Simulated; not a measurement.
Potential energy curve for NH, triplet.

UHF/cc-pVTZ; UMP2 = MP2 on UHF/cc-pVTZ, frozen core; UCCSD = CCSD on UHF/cc-pVTZ, frozen core; UCCSD(T) = CCSD(T) on UHF/cc-pVTZ, frozen core; CASSCF(6,5)/cc-pVTZ; MRCISD+Q = unnamed code with FIC MRCISD+Q on CASSCF(6,5)/cc-pVTZ, frozen core; NEVPT2 = SC NEVPT2 on CASSCF(6,5)/cc-pVTZ, frozen core; NEVPT4(SD) = unnamed code with FIC NEVPT4(SD) on CASSCF(6,5)/cc-pVTZ, frozen core; UCCSDT = CCSDT on UHF/cc-pVTZ, frozen core; UCCSDT(Q) = CCSDT(Q) on UHF/cc-pVTZ, frozen core; UKS-B3LYP = unrestricted B3LYP/cc-pVTZ run with an electronic-structure code; UKS-PBE = unrestricted PBE/cc-pVTZ; FCI = full CI/cc-pVTZ, frozen core.

All curves are set to zero at 1.04 Å and compared with full CI in the same basis at 1.04, 1.06, 1.11, 1.15, 1.22, 1.29, 1.37, 1.50, 1.63, 1.80, 2.01, 2.24, 2.55, 2.97, 3.44 Å.

**Question.** Order the methods by the spread of their error (largest minus smallest) over these points.

**Answer.** UCCSDT(Q) has the smallest spread and UHF the largest. In order (kcal/mol): UCCSDT(Q) 0.05, UCCSDT 0.22, MRCISD+Q 0.77, NEVPT4(SD) 0.86, UCCSD(T) 2.14, NEVPT2 2.25, UCCSD 4.03, UKS-B3LYP 7.67, UKS-PBE 9.90, CASSCF(6,5) 15.00, UMP2 15.69, UHF 33.94.

Errors against full CI at some of the points (kcal/mol):

| method | 1.29 Å | 1.50 Å | 2.01 Å | 2.55 Å | 3.44 Å |
|---|---|---|---|---|---|
| UCCSDT(Q) | 0.0 | 0.0 | 0.0 | 0.0 | 0.0 |
| UCCSDT | 0.0 | 0.1 | 0.2 | 0.1 | -0.1 |
| MRCISD+Q | 0.1 | 0.2 | -0.2 | -0.5 | -0.6 |
| NEVPT4(SD) | 0.0 | 0.0 | -0.4 | -0.8 | -0.9 |
| UCCSD(T) | 0.2 | 0.6 | 2.0 | 0.7 | -0.1 |
| NEVPT2 | -0.5 | -0.7 | -1.5 | -2.1 | -2.3 |
| UCCSD | 0.7 | 1.7 | 2.4 | -0.2 | -1.1 |
| UKS-B3LYP | 0.1 | 1.6 | 5.4 | 6.6 | 7.6 |
| UKS-PBE | -1.7 | -1.4 | 4.5 | 7.0 | 8.1 |
| CASSCF(6,5) | -2.1 | -4.6 | -11.2 | -14.3 | -15.0 |
| UMP2 | 3.4 | 11.9 | 4.1 | -1.8 | -3.0 |
| UHF | 4.6 | 3.3 | -18.4 | -26.8 | -28.6 |

The unrestricted determinant behind UHF, UMP2, UCCSD, UCCSD(T), UCCSDT, UCCSDT(Q) is spin-contaminated at 1.37 to 3.44 Å (<S²> up to 3.0, against 2.00 for a pure triplet). The unrestricted determinant behind UKS-B3LYP is spin-contaminated at 1.63 to 3.44 Å (<S²> up to 3.0, against 2.00 for a pure triplet). The unrestricted determinant behind UKS-PBE is spin-contaminated at 1.80 to 3.44 Å (<S²> up to 3.0, against 2.00 for a pure triplet).
